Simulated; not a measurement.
Al4Li, SMILES [Al]12[Li-]34[Al]2[Al]3[Al]14 (connectivity only; charge and spin as stated), charge -1, multiplicity 1.

The structure is a stationary point at ωB97X-D3(BJ)/def2-SVPD. The geometry has at least one imaginary mode, so it is a saddle point at that level.

Two levels are set side by side: PBE/def2-SVPD and CAM-B3LYP/def2-SVPD. Energy differences of separate SCF runs at the same geometry; the states with an electron removed or added have multiplicity 2. Differences are taken from unrounded values.

| quantity | PBE |
|---|---|
| vertical ionisation energy (eV) | 2.07 |
| vertical singlet–triplet gap (eV) | 0.91 |

**Question.** These are the PBE values. What does CAM-B3LYP give? (The exact figures need the calculation; the answer reports its results.)

**Answer.** 
```csv
quantity,CAM-B3LYP,PBE minus CAM-B3LYP
vertical ionisation energy (eV),1.91,0.16
vertical singlet–triplet gap (eV),0.94,-0.03
```
